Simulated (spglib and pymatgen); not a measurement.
A powder of La5Si3 is hexagonal.

Simulated powder pattern, Cu Kα1, λ = 1.54056 Å (kinematic, ideal powder, no thermal factors, no anomalous dispersion; the 18 strongest lines at most, above 1 %, up to 2θ = 90°):

| 2θ (°) | I/Imax (%) |
|---|---|
| 22.82 | 33 |
| 23.68 | 49 |
| 28.55 | 46 |
| 30.34 | 45 |
| 32.94 | 100 |
| 33.12 | 90 |
| 34.52 | 49 |
| 48.46 | 30 |
| 49.94 | 17 |
| 50.69 | 27 |
| 52.93 | 20 |
| 53.71 | 12 |
| 53.90 | 17 |
| 54.20 | 32 |
| 62.94 | 11 |
| 65.43 | 15 |
| 79.57 | 11 |
| 82.24 | 10 |

Question: Index the lines and give the lattice centring and cell parameters.

Answer: Centring P, a = b = 8.993 Å, c = 6.821 Å, α = β = 90.00°, γ = 120.00°. Lines: 22.82° (2 0 -2 0), 23.68° (1 1 -2 1), 28.55° (1 0 -1 2), 30.34° (2 1 -3 0), 32.94° (1 1 -2 2), 33.12° (2 1 -3 1), 34.52° (3 0 -3 0), 48.46° (2 2 -4 2), 49.94° (3 1 -4 2), 50.69° (2 1 -3 3), 52.93° (3 2 -5 1), 53.71° (0004), 53.90° (4 1 -5 0), 54.20° (4 0 -4 2), 62.94° (2 1 -3 4), 65.43° (3 0 -3 4), 79.57° (4 1 -5 4), 82.24° (5 2 -7 2). The structure behind the pattern has space group P6₃/mcm (No. 193); the lines alone need not fix it.

The structure is the DFT-relaxed one (GGA, GGA+U or r2SCAN) of Materials Project entry mp-1189366. (spglib and pymatgen; tolerance 0.01 Å.)
